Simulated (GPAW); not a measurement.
GPAW 25.7.0, DFT, PBE, plane waves, PAW datasets of gpaw-data 1.0.1: a series of growing systems, each on 24 ranks. The k mesh and basis are held over the series and aren't claimed converged, least of all for the small cells.

| Property | Result |
|---|---|
| task | scf |
| mode.name | pw |
| mode.ecut | 500 eV |
| xc | PBE |
| k mesh | 1×1×1 |
| kpts.gamma | true |
| occupations.name | fermi-dirac |
| occupations.width | 0.001 eV |
| convergence.density (electrons an electron) | 1e-05 |
| maxiter | 150 |
| parallel.kpt | 1 |
| parallel.band | 1 |
| parallel.domain | 24 |
| parallel.sl_auto | false (default) |
| parallel.augment_grids | false (default) |
| eigensolver.name | dav (default) |
| eigensolver.niter | 2 (default) |
| mixer.backend | pulay (default) |
| mixer.method | separate (default) |
| mixer.beta | 0.05 (default) |
| mixer.nmaxold | 5 (default) |
| mixer.weight | 50 (default) |
| convergence.eigenstates (eV² an electron) | 4e-08 (default) |
| convergence.energy (eV an electron) | 0.0005 (default) |

Machine: one whole node, AMD EPYC (Zen 5), 96 cores on 1 socket, no SMT, 12 L3 cache groups.

Times are wall-clock medians of two to five runs, from launch to exit, with nothing else on the machine. Processes are pinned to neighbouring cores unless said otherwise. The build: conda-forge: Open MPI, OpenMP, OpenBLAS, FFTW, ScaLAPACK, ELPA; another build can shift the numbers. Scratch files lie in a memory file system.

Measured:

```json
[
 {"system": "cubic fluorite HfO2, atoms displaced (Hf2O4), 6 atoms", "bands": "33", "electrons": "48", "plane waves": "1701", "SCF iterations": "36", "wall time": "2.93 s", "peak memory": "1.9 GiB"},
 {"system": "cubic fluorite HfO2, atoms displaced (Hf4O8), 12 atoms", "bands": "62", "electrons": "96", "plane waves": "3339", "SCF iterations": "36", "wall time": "3.42 s", "peak memory": "2.1 GiB"},
 {"system": "cubic fluorite HfO2, atoms displaced (Hf8O16), 24 atoms", "bands": "120", "electrons": "192", "plane waves": "6615", "SCF iterations": "32", "wall time": "4.76 s", "peak memory": "2.6 GiB"}
]
```

Still to run:

| system | bands | electrons | plane waves |
|---|---|---|---|
| cubic fluorite HfO2, atoms displaced (Hf12O24), 36 atoms | 177 | 288 | 9983 |
| cubic fluorite HfO2, atoms displaced (Hf18O36), 54 atoms | 264 | 432 | 14999 |
| cubic fluorite HfO2, atoms displaced (Hf27O54), 81 atoms | 393 | 648 | 22419 |

Problem. Extrapolate to the larger systems: what do they cost?

Solution. The two largest measured give a power of ln(4.76/3.42) / ln(24/12) = 0.48 in the count of atoms; the table sets what it predicts beside the runs.

| system | time by that power | SCF iterations | wall time | peak memory |
|---|---|---|---|---|
| cubic fluorite HfO2, atoms displaced (Hf12O24), 36 atoms | 5.8 s | 32 | 6.77 s | 4.0 GiB |
| cubic fluorite HfO2, atoms displaced (Hf18O36), 54 atoms | 7.0 s | 33 | 12.7 s | 4.4 GiB |
| cubic fluorite HfO2, atoms displaced (Hf27O54), 81 atoms | 8.5 s | 37 | 28.9 s | 6.5 GiB |

From the smallest system to the largest the time grows as the power 0.9 of the count of atoms; from step to step the powers are 0.2, 0.5, 0.9, 1.6, 2.0. In the smallest, launch, exit and the like take 1.2 s of the 2.9 s. The largest part is start and exit outside the program's clock (40 %) in the smallest system and the band solver (Davidson, Orthonormalize) (50 %) in the largest.
